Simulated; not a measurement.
# Rb2LiGaF6 (Fm-3m): the host for defect calculations

Aim: the runs on the perfect crystal Rb2LiGaF6 (Fm-3m) that a defect calculation needs first.

Program: an electronic-structure code. Level of theory: plane-wave PAW DFT, PBEsol; relaxation of the defect-free supercell from random displacements, a test of the host's stability; PAW set soft_1. Results are calculated unless marked as measured.

### 1. Set-up

The structure is cubic, space group Fm-3m (No. 225). The conventional cell has a = 8.156 Å, b = 8.156 Å, c = 8.156 Å, α = 90.00°, β = 90.00°, γ = 90.00°. Nearest to Rb lie 12 F at 2.89 Å. Nearest to Li lie 6 F at 2.16 Å. Nearest to Ga lie 6 F at 1.92 Å. F has 1 Ga at 1.92 Å and 1 Li at 2.16 Å and 4 Rb at 2.89 Å nearest. Farther neighbours and most contacts between anions are not listed.

### 2. Defect free supercell relaxed from displaced atoms

The input displaces the atoms at random before the relaxation, so that it can leave a symmetric saddle if there is one.

Contents of pristine.rattled/input.yaml:

```yaml
crystal:
  lattice:
    - [8.156224034, 0.0, 0.0]
    - [0.0, 8.156224034, 0.0]
    - [0.0, 0.0, 8.156224034]
  atoms:
    - { symbol: Rb, position: [0.25, 0.25, 0.25] }
    - { symbol: Rb, position: [0.25, 0.75, 0.75] }
    - { symbol: Rb, position: [0.75, 0.25, 0.75] }
    - { symbol: Rb, position: [0.75, 0.75, 0.25] }
    - { symbol: Rb, position: [0.25, 0.25, 0.75] }
    - { symbol: Rb, position: [0.25, 0.75, 0.25] }
    - { symbol: Rb, position: [0.75, 0.25, 0.25] }
    - { symbol: Rb, position: [0.75, 0.75, 0.75] }
    - { symbol: Li, position: [0.0, 0.0, 0.5] }
    - { symbol: Li, position: [0.0, 0.5, 0.0] }
    - { symbol: Li, position: [0.5, 0.0, 0.0] }
    - { symbol: Li, position: [0.5, 0.5, 0.5] }
    - { symbol: Ga, position: [0.0, 0.0, 0.0] }
    - { symbol: Ga, position: [0.0, 0.5, 0.5] }
    - { symbol: Ga, position: [0.5, 0.0, 0.5] }
    - { symbol: Ga, position: [0.5, 0.5, 0.0] }
    - { symbol: F, position: [0.0, 0.0, 0.2354069073] }
    - { symbol: F, position: [0.0, 0.5, 0.7354069073] }
    - { symbol: F, position: [0.5, 0.0, 0.7354069073] }
    - { symbol: F, position: [0.5, 0.5, 0.2354069073] }
    - { symbol: F, position: [0.2645930927, 0.0, 0.5] }
    - { symbol: F, position: [0.2645930927, 0.5, 0.0] }
    - { symbol: F, position: [0.7645930927, 0.0, 0.0] }
    - { symbol: F, position: [0.7645930927, 0.5, 0.5] }
    - { symbol: F, position: [0.0, 0.0, 0.7645930927] }
    - { symbol: F, position: [0.0, 0.5, 0.2645930927] }
    - { symbol: F, position: [0.5, 0.0, 0.2645930927] }
    - { symbol: F, position: [0.5, 0.5, 0.7645930927] }
    - { symbol: F, position: [0.0, 0.2354069073, 0.0] }
    - { symbol: F, position: [0.0, 0.7354069073, 0.5] }
    - { symbol: F, position: [0.5, 0.2354069073, 0.5] }
    - { symbol: F, position: [0.5, 0.7354069073, 0.0] }
    - { symbol: F, position: [0.0, 0.2645930927, 0.5] }
    - { symbol: F, position: [0.0, 0.7645930927, 0.0] }
    - { symbol: F, position: [0.5, 0.2645930927, 0.0] }
    - { symbol: F, position: [0.5, 0.7645930927, 0.5] }
    - { symbol: F, position: [0.2354069073, 0.0, 0.0] }
    - { symbol: F, position: [0.2354069073, 0.5, 0.5] }
    - { symbol: F, position: [0.7354069073, 0.0, 0.5] }
    - { symbol: F, position: [0.7354069073, 0.5, 0.0] }
basis:
  ecutwfc: 420
  xc_grid: 2
hamiltonian:
  xc: pbesol
  pseudopotentials: { kind: paw, paw: { folder: soft_1 }, xc_functional: pbe }
kpoints:
  mp_grid: { grid: [1, 1, 1] }
scf:
  occupations: { method: fermi_dirac, width: 0.01 }
  max_iter: 80
output:
  forces: true
relax:
  f_tol: 0.01
  max_steps: 120
  random_displacement: { amplitude: 0.08, seed: 6193 }
checkpoint:
  write: "../pristine.rattled.run"
  compress: false
  write_wavefunctions: false
  write_every: 100000
```

Command:

```console
dft run input.yaml --threads 4 --pin off --max-ram 7536MiB --backend cpu --events-out ev --progress --plain --runs-dir out
```

Numbers of over 12 decimals in the logs are rounded to 6 here.

The log of the run:

```text
[... repeated set-up lines and file paths are left out, and long positions are rounded to six places ...]
Engine: dft, aarch64-unknown-linux-gnu
Pseudopotentials: kind: paw
Pseudopotential: Rb, paw, valence charge 9, recommended cutoff 420 eV (normal), soft_1/Rb.paw
Pseudopotential: Li, paw, valence charge 3, recommended cutoff 420 eV (normal), soft_1/Li.paw
Pseudopotential: Ga, paw, valence charge 13, recommended cutoff 420 eV (normal), soft_1/Ga.paw
Pseudopotential: F, paw, valence charge 7, recommended cutoff 420 eV (normal), soft_1/F.paw
Functional definition: PBEsol
  exchange = pbesol_x
  correlation = pbesol_c
Crystal: 40 atoms, lattice volume = 542.585 Å³
Basis set: ecut = 420 eV, 10635 PW (Γ), exchange–correlation on 120×120×120 points (8 copies of the dense FFT grid, shifted against one another)
Bands: 192, of which v1, the nominal top of the filled ones, is band 152 counted from 1 (151 counted from 0)
Symmetry: 1 space group operations
k-points: 1
Non-local potential: Rb, projectors of the file, l = 0: 3, l = 1: 2, l = 2: 2
Non-local potential: Li, projectors of the file, l = 0: 3, l = 1: 2, l = 2: 1
Non-local potential: Ga, projectors of the file, l = 0: 2, l = 1: 2, l = 2: 3, l = 3: 1
Non-local potential: F, projectors of the file, l = 0: 2, l = 1: 2, l = 2: 1
PAW form: soft (Blöchl's): semilocal exchange-correlation on the pseudo side does not see the compensation charge
PAW frozen core: Rb, regenerated for the run's functional, and the local potential with it (the file was generated under x = pbe(κ = 0.804, μ = 0.219515), c = pbe(β = 0.066725))
PAW frozen core: Ga, regenerated for the run's functional, and the local potential with it (the file was generated under x = pbe(κ = 0.804, μ = 0.219515), c = pbe(β = 0.066725))
PAW frozen core: F, regenerated for the run's functional, and the local potential with it (the file was generated under x = pbe(κ = 0.804, μ = 0.219515), c = pbe(β = 0.066725))
PAW one-centre angular grid: Rb, 110 points (default); XC on 64 Gauss nodes
PAW one-centre angular grid: Li, 110 points (default); XC on 64 Gauss nodes
PAW one-centre angular grid: Ga, 590 points (default); XC on 64 Gauss nodes
PAW one-centre angular grid: F, 110 points (default); XC on 64 Gauss nodes
Initial density: superposition of atomic densities (chi_scale 0.1, normalization cell, long waves kept (reshape's long-wave potential 0.06 eV rms))
Initial wavefunctions: pseudopotential atomic-orbital guess
Functional: x = pbesol(κ = 0.804, μ = 0.123457), c = pbesol(β = 0.046)
SCF iter   1: F=—  HF=-60809.571257 eV  |F-HF|=—  |Δ(HF+E_count)|=         —  Δρ=1.50e-1  dr2=9.07e1  ethr=3.10e-3  ⟨swp⟩=6.0  Hψ=822  notcnv=0  defer=22
preconditioner: auto → Resta (q_TF=auto, 2.477 Å⁻¹)  ε∞=3.4  [insulator: Δε(μ)=4.112 eV  Ē_g=17.219 eV  σ=0.010 eV  W_gap=1.00  n_scr=146 (ndim 8)  ℏωp=26.7 eV  f_vac=0.000  D(μ)=0.00/eV (n_scr^D=0)  ε∞_Penn≈3.4]
SCF iter   2: F=—  HF=-60781.922017 eV  |F-HF|=—  |Δ(HF+E_count)|=    2.76e1  Δρ=5.22e-2  dr2=1.02e1  ethr=3.10e-3  ⟨swp⟩=3.0  Hψ=424  notcnv=0  defer=36
SCF iter   3: F=—  HF=-60778.334393 eV  |F-HF|=—  |Δ(HF+E_count)|=    3.59e0  Δρ=2.28e-2  dr2=2.88e0  ethr=3.10e-3  ⟨swp⟩=2.0  Hψ=305  notcnv=0  defer=36
SCF iter   4: F=—  HF=-60777.197238 eV  |F-HF|=—  |Δ(HF+E_count)|=    1.14e0  Δρ=5.91e-3  dr2=1.57e-1  ethr=9.46e-4  ⟨swp⟩=3.0  Hψ=312  notcnv=0  defer=36
SCF iter   5: F=—  HF=-60777.246397 eV  |F-HF|=—  |Δ(HF+E_count)|=   4.92e-2  Δρ=3.52e-3  dr2=4.12e-2  ethr=5.17e-5  ⟨swp⟩=3.0  Hψ=344  notcnv=0  defer=36
SCF iter   6: F=—  HF=-60777.216243 eV  |F-HF|=—  |Δ(HF+E_count)|=   3.02e-2  Δρ=5.75e-4  dr2=2.08e-3  ethr=1.36e-5  ⟨swp⟩=3.0  Hψ=303  notcnv=0  defer=36
SCF iter   7: F=—  HF=-60777.218108 eV  |F-HF|=—  |Δ(HF+E_count)|=   1.87e-3  Δρ=2.20e-4  dr2=2.43e-4  ethr=6.84e-7  ⟨swp⟩=2.0  Hψ=293  notcnv=0  defer=36
SCF iter   8: F=—  HF=-60777.218160 eV  |F-HF|=—  |Δ(HF+E_count)|=   5.19e-5  Δρ=2.41e-4  dr2=1.89e-4  ethr=7.99e-8  ⟨swp⟩=2.0  Hψ=294  notcnv=0  defer=36
SCF iter   9: F=—  HF=-60777.218104 eV  |F-HF|=—  |Δ(HF+E_count)|=   5.55e-5  Δρ=3.23e-5  dr2=6.16e-6  ethr=6.20e-8  ⟨swp⟩=2.0  Hψ=288  notcnv=0  defer=36
SCF iter  10: F=-60777.218105 eV  HF=-60777.218105 eV  |F-HF|=5.76e-7  |Δ(HF+E_count)|=   1.27e-6  Δρ=1.70e-5  dr2=9.36e-7  ethr=8.22e-10  ⟨swp⟩=4.0  Hψ=561  notcnv=0
SCF 1 converged in 10 iterations: F = -60777.218105 eV  dr2 = 9.36e-7
  greatest PAW one-centre occupation: 0.999 electrons in one spin orbital (limit 2), on the Li atom at site 10 (counted from 0), in its partial waves of l = 0
relax step   1: F+E_penalty+E_count = -60777.21810489 eV  Δ(F+E_penalty+E_count) = +0.000e0 eV  max|allowed force component| = 2.047e0 eV/Å  Δτ_max = 0.0000 Å  (10 SCF iters, dr2 threshold 2.50e-6 eV, accepted)
[... the SCF cycles and remarks between the steps are left out from here to the last step ...]
relax step   2: F+E_penalty+E_count = -60777.71090445 eV  Δ(F+E_penalty+E_count) = -4.928e-1 eV  max|allowed force component| = 1.303e0 eV/Å  Δτ_max = 0.1956 Å  (7 SCF iters, dr2 threshold 1.00e-4 eV, accepted)
relax step   3: F+E_penalty+E_count = -60778.03998124 eV  Δ(F+E_penalty+E_count) = -3.291e-1 eV  max|allowed force component| = 2.498e-2 eV/Å  Δτ_max = 0.1150 Å  (7 SCF iters, dr2 threshold 1.00e-4 eV, accepted)
relax step   4: F+E_penalty+E_count = -60778.03998230 eV  Δ(F+E_penalty+E_count) = -1.054e-6 eV  max|allowed force component| = 2.511e-2 eV/Å  Δτ_max = 0.0000 Å  (4 SCF iters, accepted)
SCF iter   1: F=—  HF=-60778.040927 eV  |F-HF|=—  |Δ(HF+E_count)|=         —  Δρ=2.02e-3  dr2=8.35e-3  ethr=1.04e-4  ⟨swp⟩=2.0  Hψ=300  notcnv=0  defer=36
SCF iter   2: F=—  HF=-60778.040450 eV  |F-HF|=—  |Δ(HF+E_count)|=   4.78e-4  Δρ=9.95e-4  dr2=2.15e-3  ethr=2.75e-6  ⟨swp⟩=2.0  Hψ=334  notcnv=0  defer=36
SCF iter   3: F=—  HF=-60778.040623 eV  |F-HF|=—  |Δ(HF+E_count)|=   1.73e-4  Δρ=1.25e-4  dr2=7.36e-5  ethr=7.08e-7  ⟨swp⟩=2.0  Hψ=312  notcnv=0  defer=36
SCF iter   4: F=—  HF=-60778.041449 eV  |F-HF|=—  |Δ(HF+E_count)|=   8.26e-4  Δρ=1.25e-4  dr2=4.84e-5  ethr=2.42e-8  ⟨swp⟩=2.0  Hψ=308  notcnv=0  defer=36
SCF iter   5: F=—  HF=-60778.041438 eV  |F-HF|=—  |Δ(HF+E_count)|=   1.12e-5  Δρ=1.65e-5  dr2=1.00e-6  ethr=1.59e-8  ⟨swp⟩=2.0  Hψ=296  notcnv=0  defer=36
SCF iter   6: F=-60778.041439 eV  HF=-60778.041439 eV  |F-HF|=9.02e-8  |Δ(HF+E_count)|=   1.15e-6  Δρ=4.47e-6  dr2=8.99e-8  ethr=3.29e-11  ⟨swp⟩=2.0  Hψ=655  notcnv=0
SCF 5 converged in 6 iterations: F = -60778.041439 eV  dr2 = 8.99e-8
relax step   5: F+E_penalty+E_count = -60778.04143943 eV  Δ(F+E_penalty+E_count) = -1.457e-3 eV  max|allowed force component| = 3.094e-3 eV/Å  Δτ_max = 0.0314 Å  (6 SCF iters, accepted)
SCF converged after 6 iterations
Free energy (F): -60778.041439 eV
Harris-Foulkes:  -60778.041439 eV  (|F-HF|=9.02e-8)
Internal energy: -60778.041439 eV  (E = F + TS)
E sigma→0 (E₀):  -60778.041439 eV
Fermi energy:    5.713808 eV
--- Per-component energies (eV) ---
  E_band       = -1752.846565
  E_kinetic    = 6713.830022
  E_local      = -25979.378641  (includes V_loc(G=0)·N_el)
  E_nonlocal   = 3198.402809
  E_hartree    = 10914.650554
  E_xc         = -3095.257931
  E_vxc        = -3658.218764  (∫ρ·V_xc dr)
  E_paw        = -33291.828357  (= ΣΔE_a)
  E_vpaw       = -3856.797765  (= ΣTr[D̂ρ^β])
  E_aug_tail   = 0.017379  (compensation charges beyond the density's cutoff)
  E_ewald      = -19243.937186
  E_core_change = 5.459910  (= ΣΔE_core)
  E_smearing   = -0.000000  (= −TS)
  E_closure    = 0.000000  (closes the sum)
  Σ components = -60778.041439   (vs F -60778.041439, Δ=0.00e0)
--- Forces (eV/Å), atoms counted from 1 ---
  atom   1  Rb    -0.00021359     0.00043905     0.00013974
  atom   2  Rb     0.00017464     0.00020703    -0.00050533
  atom   3  Rb    -0.00069735    -0.00039836     0.00025543
  atom   4  Rb     0.00065457    -0.00000852    -0.00006349
  atom   5  Rb     0.00052172    -0.00006063    -0.00013023
  atom   6  Rb    -0.00060181    -0.00034466     0.00053150
  atom   7  Rb     0.00009450     0.00024313    -0.00029378
  atom   8  Rb    -0.00016287     0.00050686     0.00015113
  atom   9  Li     0.00072220     0.00173169    -0.00054899
  atom  10  Li     0.00029829     0.00032901    -0.00309569
  atom  11  Li    -0.00169451    -0.00002755     0.00210440
  atom  12  Li     0.00179981     0.00047357    -0.00040557
  atom  13  Ga     0.00044050     0.00015847    -0.00011945
  atom  14  Ga    -0.00043687    -0.00062336     0.00100681
  atom  15  Ga    -0.00017160    -0.00036631    -0.00088847
  atom  16  Ga    -0.00002998     0.00034100    -0.00013440
  atom  17  F      0.00035879    -0.00036875     0.00043239
  atom  18  F     -0.00023239    -0.00072368     0.00130343
  atom  19  F     -0.00040079    -0.00041650    -0.00045696
  atom  20  F      0.00017200    -0.00006845     0.00062467
  atom  21  F     -0.00055499    -0.00005133    -0.00043948
  atom  22  F     -0.00020079     0.00056213     0.00014437
  atom  23  F      0.00016918     0.00015599     0.00000533
  atom  24  F     -0.00071508    -0.00047723     0.00085592
  atom  25  F      0.00058686     0.00047122    -0.00044193
  atom  26  F     -0.00064943    -0.00021555     0.00029139
  atom  27  F     -0.00046276     0.00017036    -0.00101965
  atom  28  F     -0.00007660     0.00018421    -0.00002082
  atom  29  F      0.00060582     0.00036094     0.00015397
  atom  30  F     -0.00031778    -0.00027691     0.00108633
  atom  31  F     -0.00008802     0.00034575    -0.00024633
  atom  32  F      0.00028397     0.00072169     0.00037199
  atom  33  F     -0.00030344    -0.00100819     0.00049071
  atom  34  F      0.00019769    -0.00031315    -0.00055649
  atom  35  F     -0.00038715    -0.00038579     0.00010630
  atom  36  F     -0.00004085    -0.00066500    -0.00083016
  atom  37  F      0.00089504    -0.00028928     0.00023479
  atom  38  F     -0.00018599    -0.00048704     0.00044192
  atom  39  F      0.00024063     0.00010604    -0.00058578
  atom  40  F      0.00048972    -0.00001632    -0.00002379
  max |Σ_I F_I| component: 8.45e-5 eV/Å
--- Relaxed structure (5 steps of the walk, 5 accepted, 0 SCFs on fresh bases) ---
  F+E_penalty+E_count = -60778.04143943 eV   max|allowed force component| = 3.094e-3 eV/Å
  atoms:
    - { symbol: Rb, position: [0.249412, 0.248670, 0.249035] }
    - { symbol: Rb, position: [0.249195, 0.748940, 0.749255] }
    - { symbol: Rb, position: [0.749593, 0.249295, 0.748905] }
    - { symbol: Rb, position: [0.749014, 0.749019, 0.249114] }
    - { symbol: Rb, position: [0.249020, 0.249021, 0.749114] }
    - { symbol: Rb, position: [0.249588, 0.749292, 0.248899] }
    - { symbol: Rb, position: [0.749201, 0.248937, 0.249246] }
    - { symbol: Rb, position: [0.749405, 0.748668, 0.749037] }
    - { symbol: Li, position: [-0.000891, -0.001636, 0.499089] }
    - { symbol: Li, position: [-0.000685, 0.499023, 0.000330] }
    - { symbol: Li, position: [0.500115, -0.000671, -0.002058] }
    - { symbol: Li, position: [0.498543, 0.498904, 0.499175] }
    - { symbol: Ga, position: [-0.000895, -0.001042, -0.000906] }
    - { symbol: Ga, position: [-0.000512, 0.499130, 0.498773] }
    - { symbol: Ga, position: [0.499343, -0.000996, 0.499370] }
    - { symbol: Ga, position: [0.499282, 0.498865, -0.000946] }
    - { symbol: F, position: [-0.000918, -0.001038, 0.234457] }
    - { symbol: F, position: [-0.000505, 0.499187, 0.734052] }
    - { symbol: F, position: [0.499419, -0.000932, 0.734811] }
    - { symbol: F, position: [0.499216, 0.498886, 0.234412] }
    - { symbol: F, position: [0.263990, -0.001031, 0.499386] }
    - { symbol: F, position: [0.263912, 0.498837, -0.000874] }
    - { symbol: F, position: [0.763681, -0.001028, -0.000997] }
    - { symbol: F, position: [0.764167, 0.499148, 0.498726] }
    - { symbol: F, position: [-0.000934, -0.001116, 0.763719] }
    - { symbol: F, position: [-0.000467, 0.499125, 0.263321] }
    - { symbol: F, position: [0.499423, -0.000988, 0.264071] }
    - { symbol: F, position: [0.499241, 0.498851, 0.763669] }
    - { symbol: F, position: [-0.000933, 0.234332, -0.000855] }
    - { symbol: F, position: [-0.000506, 0.734550, 0.498703] }
    - { symbol: F, position: [0.499294, 0.234381, 0.499367] }
    - { symbol: F, position: [0.499316, 0.734219, -0.001061] }
    - { symbol: F, position: [-0.000505, 0.263809, 0.498766] }
    - { symbol: F, position: [-0.000888, 0.763588, -0.000780] }
    - { symbol: F, position: [0.499379, 0.263484, -0.001026] }
    - { symbol: F, position: [0.499287, 0.763644, 0.499423] }
    - { symbol: F, position: [0.234420, -0.000979, -0.001012] }
    - { symbol: F, position: [0.234911, 0.499149, 0.498764] }
    - { symbol: F, position: [0.734731, -0.001040, 0.499392] }
    - { symbol: F, position: [0.734655, 0.498897, -0.000849] }
```

Run time: 22 s. Hardware: 4 threads of Arm Neoverse N1, shared host; peak memory 0.67 GiB; 74 s of CPU time.

Relaxation path:

| step | energy less that of the first step (eV) | largest force component (eV/Å) |
| --- | --- | --- |
| 1 | 0.0000 | 2.0467 |
| 2 | -0.4928 | 1.3025 |
| 3 | -0.8219 | 0.0250 |
| 4 | -0.8219 | 0.0251 |
| 5 | -0.8233 | 0.0031 |

The atoms that moved most (Å, from the sites as typed, ahead of the random displacement, the mean shift of all atoms taken out):

| atom | dx | dy | dz | length |
| --- | --- | --- | --- | --- |
| Li11 | 0.007 | 0.003 | -0.009 | 0.012 |
| Li10 | 0.000 | 0.000 | 0.010 | 0.010 |
| Li12 | -0.006 | -0.001 | 0.001 | 0.006 |
| Li9 | -0.002 | -0.005 | 0.000 | 0.005 |

Final coordinates:

```xyz
40
Lattice="8.1562 0.0000 0.0000 0.0000 8.1562 0.0000 0.0000 0.0000 8.1562" Properties=species:S:1:pos:R:3 pbc="T T T"
Rb    2.0343    2.0282    2.0312
Rb    2.0325    6.1085    6.1111
Rb    6.1138    2.0333    6.1082
Rb    6.1091    6.1092    2.0318
Rb    2.0311    2.0311    6.1099
Rb    2.0357    6.1114    2.0301
Rb    6.1107    2.0304    2.0329
Rb    6.1123    6.1063    6.1093
Li   -0.0073   -0.0133    4.0707
Li   -0.0056    4.0701    0.0027
Li    4.0790   -0.0055   -0.0168
Li    4.0662    4.0692    4.0714
Ga   -0.0073   -0.0085   -0.0074
Ga   -0.0042    4.0710    4.0681
Ga    4.0728   -0.0081    4.0730
Ga    4.0723    4.0689   -0.0077
F    -0.0075   -0.0085    1.9123
F    -0.0041    4.0715    5.9871
F     4.0734   -0.0076    5.9933
F     4.0717    4.0690    1.9119
F     2.1532   -0.0084    4.0731
F     2.1525    4.0686   -0.0071
F     6.2288   -0.0084   -0.0081
F     6.2327    4.0712    4.0677
F    -0.0076   -0.0091    6.2291
F    -0.0038    4.0710    2.1477
F     4.0734   -0.0081    2.1538
F     4.0719    4.0687    6.2287
F    -0.0076    1.9113   -0.0070
F    -0.0041    5.9912    4.0675
F     4.0724    1.9117    4.0729
F     4.0725    5.9885   -0.0087
F    -0.0041    2.1517    4.0680
F    -0.0072    6.2280   -0.0064
F     4.0730    2.1490   -0.0084
F     4.0723    6.2285    4.0734
F     1.9120   -0.0080   -0.0083
F     1.9160    4.0712    4.0680
F     5.9926   -0.0085    4.0732
F     5.9920    4.0691   -0.0069
```

The relaxation ends 21 meV an atom lower than the displaced start, with a largest force component of 0.0031 eV/Å.

### 3. What came out

* symmetric supercell less the displaced and relaxed one: 0.000 eV

**Reading.** The energy fell by 0.823 eV from the randomly displaced start; against the sites as typed, Li11 ends farthest off, by 0.01 Å, once the mean shift is taken out. The displaced cell ends within 0.01 eV of the symmetric one, so no lower structure shows in this supercell. All at zero temperature.

[Logs are printed without paths, hosts, clocks, repeated set-up lines and the standing remarks that a program may print on its own settings, such as how far it seeks lower states.]

[Hosts, paths, dates, database ids (printed as entryN), source tags and the programs' standing remarks are cut or masked in the printed files.]

[Runs of the host that timed out are not shown.]

[For some hosts the program warned that the k-mesh of the response run may be too coarse for force constants and the static dielectric constant; such warnings are not always shown.]
